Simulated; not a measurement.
Output of an unnamed-code run (abridged):

```
WARN the atoms were moved onto the symmetric positions of the space group found under crystal.symmetry.tolerance 1.0e-5 (fractional …
WARN dft: RAYON_NUM_THREADS=1 ignored (pool sized by the plan → 1); use --threads N
Pseudopotentials: kind: paw
Pseudopotential: B, paw, valence charge 3
Pseudopotential: Fe, paw, valence charge 16
Crystal: 6 atoms, lattice volume = 45.840 Å³
Basis set: ecut = 420 eV, 921 PW (Γ), exchange–correlation on 48×48×60 points (8 copies of the dense FFT grid, shifted against one another)
Bands: 52, of which v1, the nominal top of the filled ones, is band 35 counted from 1 (34 counted from 0)
Symmetry: 24 space group operations
Space group: P63/mmc (ITA 194), of the structure as read, at distance tolerance 3.6e-5 Å
Magnetic group: BNS 194.263 (UNI 1493), of the structure as read, at distance tolerance 3.6e-5 Å
k-points: 48 of 486
PAW frozen core: B, regenerated for the run's functional, and the local potential with it
PAW frozen core: Fe, regenerated for the run's functional, and the local potential with it
Initial density: superposition of atomic densities (chi_scale 0.1, normalization cell)
Starting moments: Σ|m| = 16 μB on 4 of 6 sites
Initial wavefunctions: pseudopotential atomic-orbital guess
Eigensolver: davidson
Functional: x = pbesol(κ = 0.804, μ = 0.12345679012345678), c = pbesol(β = 0.046)
SCF iter   1: F=—  HF=-18104.865851 eV  |F-HF|=—  |Δ(HF+E_count)|=         —  Δρ=3.84e-1 (↑3.84e-1 ↓1.86e-1)  dr2=1.89e1  dr2_m=3.27e1  M=5.523 μB ∫|m|=5.766 μB  β_m=0.30  ethr=3.10e-3  ⟨swp⟩=6.1  Hψ=18021  notcnv=0  defer=11
Mixer restart at iter 1: flushing history
all-band conjugate gradients solve this SCF's bands
preconditioner: auto → Kerker (q_TF=auto, 2.928 Å⁻¹)
spin=Collinear: Kerker preconditioning applied to the charge; magnetization (m = ρ↑ − ρ↓) channel mixes plain (no charge-response kernel on spin).
SCF iter   2: F=—  HF=-18096.010035 eV  |F-HF|=—  |Δ(HF+E_count)|=    8.86e0  Δρ=2.05e-1 (↑2.05e-1 ↓1.55e-1)  dr2=1.76e0  dr2_m=1.35e1  M=5.840 μB ∫|m|=6.147 μB  β_m=0.50  ethr=3.10e-3  ⟨swp⟩=3.5  Hψ=10262  notcnv=0  defer=738
   [... lines left out ...]
SCF iter  18: F=-18100.374103 eV  HF=-18100.374106 eV  |F-HF|=3.26e-6  |Δ(HF+E_count)|=   5.61e-7  S|Δr|=    0.00e0  Δρ=5.16e-5 (↑5.16e-5 ↓3.98e-5)  dr2=3.31e-6  dr2_m=6.21e-8  M=4.290 μB ∫|m|=4.494 μB  β_m=0.84  ethr=6.87e-9  ⟨swp⟩=1.5  Hψ=4588  [...]
SCF iter  19: F=-18100.374106 eV  HF=-18100.374106 eV  |F-HF|=1.03e-7  |Δ(HF+E_count)|=   1.83e-7  S|Δr|=    0.00e0  Δρ=1.40e-5 (↑4.32e-6 ↓1.40e-5)  dr2=1.33e-7  dr2_m=1.20e-8  M=4.290 μB ∫|m|=4.495 μB  β_m=0.92  ethr=4.73e-9  ⟨swp⟩=1.0  Hψ=4255  [...]
SCF iter  20: F=-18100.374106 eV  HF=-18100.374106 eV  |F-HF|=3.98e-7  |Δ(HF+E_count)|=   2.67e-8  S|Δr|=    0.00e0  Δρ=1.85e-5 (↑1.26e-5 ↓1.85e-5)  dr2=4.11e-7  dr2_m=4.50e-9  M=4.290 μB ∫|m|=4.495 μB  β_m=0.92  ethr=1.43e-10  ⟨swp⟩=9.2  Hψ=19401  notcnv=0
SCF iter  21: F=-18100.374106 eV  HF=-18100.374106 eV  |F-HF|=3.53e-10  |Δ(HF+E_count)|=   2.34e-8  S|Δr|=    0.00e0  Δρ=5.01e-7 (↑4.65e-7 ↓5.01e-7)  dr2=2.19e-10  dr2_m=1.29e-11  M=4.290 μB ∫|m|=4.495 μB  ethr=1.43e-10  ⟨swp⟩=2.9  Hψ=13773  notcnv=0
SCF 1 converged in 21 iterations: F = -18100.374106 eV  dr2 = 2.19e-10
Stability not checked (fill_not_monotonic)
SCF converged after 21 iterations
Magnetization: 4.2902 μB (37.1451 up, 32.8549 down)
Absolute magnetization: 4.4952 μB (∫|ρ↑−ρ↓|, with the PAW one-centre terms)
Spin contamination: 0.0751 ħ² per cell (⟨S²⟩ above its minimum at these occupations)
Per-site moments (μB) at R_I (Å): [(-0.03288171220096105, 0.8356509866936737), (-0.03288171220096061, 0.8356509866936737), (1.5712192978549941, 0.8867250562500001), (1.5712192978549933, 0.8867250562500001), (0.5197592873183408, 0.8356509866936737), [...]
Free energy (F): -18100.374106 eV
Harris-Foulkes:  -18100.374106 eV  (|F-HF|=3.53e-10)
Internal energy: -18100.379400 eV  (E = F + TS)
E sigma→0 (E₀):  -18100.375430 eV
Entropy (-TS):   0.005293 eV (0.882 meV/atom)
Fermi energy:    22.787887 eV
--- Per-component energies (eV) ---
  E_band       = -530.140152
  E_kinetic    = 1548.458354
  E_local      = -8120.983212  (includes V_loc(G=0)·N_el)
  E_nonlocal   = 888.567213
  E_hartree    = 3522.628009
  E_xc         = -548.765678
  E_vxc        = -703.692355  (∫ρ·V_xc dr)
  E_paw        = -5485.997553  (= ΣΔE_a)
  E_vpaw       = -1187.748106  (= ΣTr[D̂ρ^β])
  E_aug_tail   = 0.003219  (compensation charges beyond the density's cutoff)
  E_ewald      = -9905.035979
  E_core_change = 0.746229  (= ΣΔE_core)
  E_smearing   = 0.005293  (= −TS)
  E_closure    = -0.000000  (closes the sum)
  Σ components = -18100.374106   (vs F -18100.374106, Δ=0.00e0)
--- Forces (eV/Å), atoms counted from 1 ---
  atom   1  B      0.00000000     0.00000000     0.00000000
   [... zero for the other atoms too ...]
  max |Σ_I F_I| component: 1.85e-16 eV/Å
--- Stress (GPa, compression-positive) ---
       50.648702       0.000000      -0.000000
       -0.000000      50.648702       0.000000
       -0.000000       0.000000      47.211023
  P = ⅓ Tr σ = 49.5028 GPa (495.028 kbar)
  The stress holds the Pulay correction. Without it, at fixed plane waves, as pw.x and ABINIT print it: P = 49.2607 GPa
--- Band table (eV; the first three rows and the last of 96) ---
  k-point 0 ↑: bands = ["-65.4841", "-65.3067", "-64.2864", "-64.2842", "-32.1238", "-31.7522", "-31.7522", "-31.5670", "-31.5670", "-31.1330", "-30.5805", "-30.5805", "-30.5785", "-30.4865", "-30.4865", "-30.4824", "9.7069", "14.6724", "15.7289", [...]
  k-point 1 ↑: bands = ["-65.4724", "-65.3187", "-64.2861", "-64.2842", "-32.0585", "-31.7405", "-31.7405", "-31.5803", "-31.5803", "-31.1996", "-30.5733", "-30.5733", "-30.5729", "-30.4921", "-30.4921", "-30.4908", "9.9305", "14.0340", "15.8208", [...]
  k-point 2 ↑: bands = ["-65.4404", "-65.3517", "-64.2855", "-64.2844", "-31.8791", "-31.7082", "-31.7082", "-31.6159", "-31.6159", "-31.3823", "-30.5575", "-30.5545", "-30.5545", "-30.5111", "-30.5078", "-30.5078", "10.5793", "12.8195", "16.0817", [...]
  k-point 47 ↓: bands = ["-63.6601", "-63.6601", "-63.5057", "-63.5057", "-30.2374", "-30.2374", "-30.1392", "-30.1392", "-29.9528", "-29.9528", "-29.7261", "-29.7261", "-29.7107", "-29.7107", "-29.4725", "-29.4725", "14.1635", "14.1635", "15.9495", [...]
```

The structure:

```xyz
6
Lattice="3.5088 0.0000 0.0000 -1.7544 3.0387 0.0000 0.0000 0.0000 4.2993" Properties=species:S:1:pos:R:3 pbc="T T T"
B      0.0000     2.0258     1.0748
B      1.7544     1.0129     3.2245
Fe     0.0000     0.0000     0.0000
Fe     0.0000     0.0000     2.1496
Fe     0.0000     2.0258     3.2245
Fe     1.7544     1.0129     1.0748
```
Moments meant for the start (each program seeds them in its own way; μB, in the order of the atoms B B Fe Fe Fe Fe): 0.0 0.0 4.0 4.0 4.0 4.0.

Problem. Reconstruct the input of this run.

Solution. Other spellings and defaults could give the same log, and not every line can be read from it. The input that was run (DFT, PBEsol, plane waves, default PAW files made with PBE):

Input for the unnamed code:
```yaml
# Fe2B
crystal:
  lattice:
    - [3.508824, 0.000000, 0.000000]
    - [-1.754412, 3.038731, 0.000000]
    - [0.000000, 0.000000, 4.299273]
  atoms:
    - { symbol: B, position: [0.333333, 0.666667, 0.250000] }
    - { symbol: B, position: [0.666667, 0.333333, 0.750000] }
    - { symbol: Fe, position: [0.000000, 0.000000, 0.000000], spin: 4.0 }
    - { symbol: Fe, position: [0.000000, 0.000000, 0.500000], spin: 4.0 }
    - { symbol: Fe, position: [0.333333, 0.666667, 0.750000], spin: 4.0 }
    - { symbol: Fe, position: [0.666667, 0.333333, 0.250000], spin: 4.0 }
basis:
  ecutwfc: 420.0 eV
kpoints:
  mp_grid: { grid: [9, 9, 6] }
hamiltonian:
  xc: pbesol
  pseudopotentials: { kind: paw }
magnetization:
  spin_polarized: true
scf:
  occupations: { method: methfessel_paxton, width: 0.2 eV }
output:
  forces: true
  eigenvalues: true
  stress: true
```

The starting cell was generated: these elements placed on a structure prototype, without a prior relaxation; it need not be a known phase or ordering of this composition. The magnetic order is the one reached from the typed start; others were not searched systematically. With a pressure of about 50 GPa the cell is away from its equilibrium volume at this level. The unnamed code's pressure includes its estimate of the finite-basis (Pulay) stress.

The unnamed code is an electronic-structure program.
